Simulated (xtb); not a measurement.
HCl5Si2, triplet, at the geometry of the source list (a higher spin typed on purpose: for a closed-shell molecule this is an excited state). Base run: GFN2-xTB in xtb.

Input for xtb:
```
$ xtb mol.xyz --gfn 2 --chrg 0 --uhf 2 --json

# file mol.xyz
8

Cl     1.65900000    -1.91840000     0.81420000
Si     1.17790000    -0.19910000    -0.10660000
Cl     2.19790000     1.30160000     0.75540000
Si    -1.12390000     0.18820000     0.00540000
Cl    -1.83700000     0.34190000     1.89130000
Cl    -1.58630000     1.90450000    -0.96440000
Cl    -2.12550000    -1.31730000    -0.90570000
H      1.63790000    -0.30130000    -1.48950000
```

Variants of this job, named by their change:

```csv
change,ΔE vs base (kcal/mol),SCF cycles,dipole (D)
base,0.000,19,1.02
charge = 2; multiplicity = 3,635.8,27,-
charge = 1; multiplicity = 4,330.6,31,-
charge = 0; multiplicity = 1,-106.8,16,1.00
charge = 0; multiplicity = 5,145.3,31,0.73
charge = -1; multiplicity = 2,-205.4,18,-
charge = 0; multiplicity = 7,326.9,39,1.23
charge = 1; multiplicity = 2,203.3,17,-
```

All states are at the same geometry, so the differences are vertical. In GFN-xTB differences between charges lack an empirical shift and aren't ionisation energies, and spin states lack spin polarisation.
